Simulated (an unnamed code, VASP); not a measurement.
# Ti2Te2N in two plane-wave programs, part 2 of 2

Wanted: the spread between two codes on one cell, functional and k mesh. Of the first pair: The structure shown is the start of the unnamed-code relaxation below; VASP solves that cell, so the two are compared at the walk's first step.

VASP 6.6.1 and the unnamed code.

So far: The structure; the unnamed code: relaxation, PBE; VASP: single point, PBE, start cell, pair 1.

### 3. VASP: single point, PBE, start cell, pair 1 (continued)

Level of this step: PBE, no spin polarisation; plane waves and PAW (Te, Ti_sv, N) (VASP).

Numbers of over 12 decimals in the logs are rounded to 6 here.

From OUTCAR (step 3):

```text
ion  position               nearest neighbor table
   1  0.333  0.333  0.395-   4 2.65   4 2.65   4 2.65
   2  0.667  0.667  0.228-   3 2.65   3 2.65   3 2.65
   3  0.333  0.333  0.276-   2 2.65   2 2.65   2 2.65
   4  0.667  0.667  0.347-   1 2.65   1 2.65   1 2.65
   5  0.000  0.000  0.311-

  LATTYP: Found a hexagonal cell.
 ALAT       =     3.4821205378
 C/A-ratio  =    10.2700930689

 Subroutine GETGRP returns: Found 12 space group operations
 (whereof  6 operations were pure point group operations)

The static configuration has the point symmetry C_3v.
 The point group associated with its full space group is D_3d.

 Found     12 irreducible k-points:

   k-points           NKPTS =     12   k-points in BZ     NKDIM =     12   number of bands    NBANDS=     26

   dimension x,y,z NGX =    28 NGY =   28 NGZ =  270
   dimension x,y,z NGXF=    56 NGYF=   56 NGZF=  540

   ENCUT  =  520.0 eV  38.22 Ry    6.18 a.u.   6.47  6.47 66.49*2*pi/ulx,y,z

   NELECT =      41.0000    total number of electrons

 k-points in reciprocal lattice and weights: Automatic mesh
   0.00000000  0.00000000  0.00000000       0.012
   0.11111111  0.00000000  0.00000000       0.074
   0.22222222  0.00000000  0.00000000       0.074
   0.33333333 -0.00000000  0.00000000       0.074
   0.44444444  0.00000000  0.00000000       0.074
   0.22222222  0.11111111  0.00000000       0.074
   0.33333333  0.11111111  0.00000000       0.148
   0.44444444  0.11111111  0.00000000       0.148
  -0.44444444  0.11111111  0.00000000       0.074
   0.44444444  0.22222222  0.00000000       0.074
  -0.44444444  0.22222222  0.00000000       0.148
  -0.33333333  0.33333333  0.00000000       0.025

 dipolmoment           0.000000      0.000000      0.000006 electrons x Angstroem

 average (electrostatic) potential at core
       1 -95.5430       2 -95.5431       3 -82.9929       4 -82.9929       5 -70.4694

 E-fermi :  -1.4077

 k-point     1 :       0.0000    0.0000    0.0000
  band No.  band energies     occupation
    ...
     14      -4.6985      2.00000
     15      -4.6985      2.00000
     16      -3.0756      2.00000
     17      -2.0490      1.99999
     18      -2.0490      1.99999
     19      -1.2738      0.12853
     20      -1.2738      0.12853
     21      -1.0912      0.00356
     22      -0.5640      0.00000
     23      -0.5640      0.00000
    ...

 k-point     2 :       0.1111    0.0000    0.0000
  band No.  band energies     occupation
    ...
     16      -3.4158      2.00000
     17      -2.2793      2.00000
     18      -2.0815      2.00000
     19      -2.0043      1.99999
     20      -1.6319      1.97764
     21      -1.2898      0.17263
     22      -0.5415      0.00000
     23      -0.5326      0.00000
     24      -0.3534      0.00000
     25      -0.0952      0.00000
    ...

 k-point     3 :       0.2222    0.0000    0.0000
  band No.  band energies     occupation
    ...
     17      -3.5665      2.00000
     18      -2.7670      2.00000
     19      -2.3266      2.00000
     20      -1.9397      1.99995
     21      -1.7346      1.99711
     22      -0.5625      0.00000
     23      -0.4801      0.00000
     24      -0.2221      0.00000
     25       0.3582      0.00000
     26       0.3805      0.00000

  Total       -2.1175917     -2.1175925      0.7199646      0.0000000     -0.0000000      0.0000000
  in kB       -9.0347561     -9.0347599      3.0717462      0.0000000     -0.0000000      0.0000000
  external PRESSURE =      -4.9992566 kB  Pullay stress =       0.0000000 kB

  energy-cutoff  :      520.00
  volume of cell :      375.52
      direct lattice vectors                 reciprocal lattice vectors
     3.482120000  0.000000000  0.000000000     0.287181372 -0.165804208  0.000000000
     1.741060000  3.015605000  0.000000000     0.000000000  0.331608417  0.000000000
     0.000000000  0.000000000 35.761702000     0.000000000  0.000000000  0.027962875

 POSITION                                       TOTAL-FORCE (eV/Angst)
 -----------------------------------------------------------------------------------
      1.74106      1.00520     14.12533        -0.000000     -0.000000      1.703000
      3.48212      2.01040      8.14448        -0.000000      0.000000     -1.703000
      1.74106      1.00520      9.86839         0.000000      0.000000      3.725045
      3.48212      2.01040     12.40142         0.000000      0.000000     -3.725045
      0.00000      0.00000     11.13491        -0.000000     -0.000000     -0.000000
 -----------------------------------------------------------------------------------
    total drift:                                0.000000      0.000000      0.000610

  FREE ENERGIE OF THE ION-ELECTRON SYSTEM (eV)
  ---------------------------------------------------
  free  energy   TOTEN  =       -34.0166136857 eV

  energy  without entropy=      -34.0002639546  energy(sigma->0) =      -34.00843882

 vacuum level on the upper side and lower side of the slab         3.286         3.286

 total charge
# of ion       s       p       d       tot
------------------------------------------
    1        1.387   2.065   0.053   3.505
    2        1.387   2.065   0.053   3.505
    3        2.163   6.131   1.872  10.166
    4        2.163   6.131   1.872  10.166
    5        1.249   2.286   0.000   3.535
--------------------------------------------------
tot          8.349  18.678   3.849  30.876

[... 3 further parts left out ...]
```

This run has no spin polarisation, so a moment on Ti, if there is one, isn't seen. Its electron count is odd, so without a moment it is a metal by construction.

### 4. Comparison

Known differences besides the potentials themselves: the unnamed code cuts the interaction across the vacuum, VASP repeats the sheet with a dipole correction (LDIPOL); the data sets hold 61 valence electrons in the unnamed code (on its default PAW (the set named soft_2) files) and 41 in VASP; the cutoff is 420 eV in the unnamed code and 520 eV in VASP. Total energies have different zeros and are not compared.

Forces (eV/Å; atoms numbered as in POSCAR):

```
atom       unnamed x, y, z          VASP x, y, z
 Te1   0.000, 0.000, 1.680   0.000, 0.000, 1.703
 Te2  0.000, 0.000, -1.680  0.000, 0.000, -1.703
 Ti3   0.000, 0.000, 3.707   0.000, 0.000, 3.725
 Ti4  0.000, 0.000, -3.707  0.000, 0.000, -3.725
  N5   0.000, 0.000, 0.000   0.000, 0.000, 0.000
```

The forces differ by 11 meV/Å r.m.s., which is 0.7 % of the r.m.s. force of 1.496 eV/Å (both taken over all components). Where the cell holds vacuum, a pressure given here is an average over it and none of the material.

### 5. The unnamed code: relaxation, PBE

This run makes the geometry at which the two programs are then compared.

The structure compared here is the end of the unnamed-code relaxation.

This is the run of step 2 again, met here at its other cell.

### 6. VASP: single point, PBE, relaxed cell, pair 2

The same cell, functional, mesh and smearing now go to VASP, with its own data sets.

The input, INCAR:

```
SYSTEM = Ti2Te2N
PREC = Accurate
ENCUT = 520
EDIFF = 1E-06
NELM = 120
ISMEAR = -1
SIGMA = 0.05
LREAL = .FALSE.
ALGO = Normal
GGA = PE
NBANDS = 26
LASPH = .TRUE.
LORBIT = 11
LWAVE = .FALSE.
LCHARG = .FALSE.
ISIF = 2
LDIPOL = .TRUE.
IDIPOL = 3
DIPOL = 0.5 0.5 0.311
LVHAR = .TRUE.
GGA_COMPAT = .FALSE.
NELMDL = -8
KPAR = 2
```

The input, POSCAR:

```
Ti2Te2N
1.0
    3.3089505480     -0.0000000027      0.0000000000
    1.6544752764      2.8656352331      0.0000000000
    0.0000000000      0.0000000000     35.7617023939
Te Ti N
2 2 1
Direct
    0.3333333333      0.3333333333      0.3982916093
    0.6666666667      0.6666666667      0.2244364559
    0.3333333333      0.3333333333      0.2827930756
    0.6666666667      0.6666666667      0.3399349896
    0.0000000000      0.0000000000      0.3113640326
```

The input, KPOINTS:

```
Automatic mesh
0
Gamma
9 9 1
0 0 0
```

The projector-augmented-wave data sets are Te, Ti_sv and N (PBE family, release 64).

Started as:

```
$ mpirun -np 2 vasp_std
```

The program printed:

```text
[... set-up lines as in an earlier step ...]
 entering main loop
       N       E                     dE             d eps       ncg     rms          rms(c)
DAV:   1     0.383161710186E+03    0.38316E+03   -0.18955E+04   784   0.127E+03
DAV:   2     0.170709335487E+02   -0.36609E+03   -0.36080E+03   758   0.351E+02
DAV:   3    -0.363937023836E+02   -0.53465E+02   -0.53076E+02  1064   0.125E+02
DAV:   4    -0.412851284772E+02   -0.48914E+01   -0.48690E+01   974   0.321E+01
[...]
DAV:  26    -0.352521024870E+02   -0.60140E-05   -0.25946E-07   434   0.320E-03    0.134E-03
DAV:  27    -0.352521056481E+02   -0.31611E-05   -0.14888E-07   402   0.197E-03    0.131E-03
DAV:  28    -0.352521062358E+02   -0.58766E-06   -0.45830E-08   354   0.174E-03
   1 F= -.35252106E+02 E0= -.35244471E+02  d E =-.152711E-01
```

From OUTCAR (step 6):

```text
  Total        0.0162913      0.0162913      0.0780341      0.0000000      0.0000000      0.0000000
  in kB        0.0769727      0.0769727      0.3686934      0.0000000      0.0000000      0.0000000
  external PRESSURE =       0.1742129 kB  Pullay stress =       0.0000000 kB

 POSITION                                       TOTAL-FORCE (eV/Angst)
 -----------------------------------------------------------------------------------
      1.65448      0.95521     14.24359        -0.000000     -0.000000      0.014470
      3.30895      1.91042      8.02623         0.000000     -0.000000     -0.014470
      1.65448      0.95521     10.11316         0.000000      0.000000     -0.008797
      3.30895      1.91042     12.15665        -0.000000     -0.000000      0.008797
      0.00000      0.00000     11.13491        -0.000000     -0.000000     -0.000000
 -----------------------------------------------------------------------------------
    total drift:                                0.000000      0.000000     -0.000128

  FREE ENERGIE OF THE ION-ELECTRON SYSTEM (eV)
  ---------------------------------------------------
  free  energy   TOTEN  =       -35.2521062358 eV

  energy  without entropy=      -35.2368351081  energy(sigma->0) =      -35.24447067

[... 1 part as in an earlier step ...]

[... 2 further parts left out ...]
[key lines of the parts left out:]
E-fermi :  -0.8433
```

### 7. Side by side

What differs besides the data sets and the points named for the pairs above, as far as they apply: the data sets hold 61 valence electrons in the unnamed code (on its default PAW (the set named soft_2) files) and 41 in VASP. Total energies have different zeros and are not compared.

The largest component of a force difference here is 17 meV/Å. Where the cell holds vacuum, a pressure given here is an average over it and none of the material.

### 8. Summary of results

```json
{"r.m.s. force difference (single point, PBE, start cell, pair 1)": "0.72 % of the r.m.s. force", "r.m.s. force difference (single point, PBE, relaxed cell, pair 2)": "6.7 meV/Å"}
```

The r.m.s. force difference is 6.7 meV/Å (single point, PBE, relaxed cell, pair 2), within the 12 meV/Å picked in this series as the mark of a large difference. The data sets hold unlike numbers of valence electrons (61 in the unnamed code and 41 in VASP), so part of the differences may come from the potentials. Such differences can come from data sets, numerical settings and the points named under the comparisons, not from the functional's error against experiment.

[Lines on the potential files, build, host, timing and source positions are cut from VASP's logs without a mark.]

[Logs are printed without paths, hosts, clocks, repeated set-up lines and the standing remarks that a program may print on its own settings, such as how far it seeks lower states.]

[Hosts, paths, dates, database ids (printed as entryN), source tags and the programs' standing remarks are cut or masked in the printed files.]

[VASP runs that did not converge can be left out without a line of their own.]
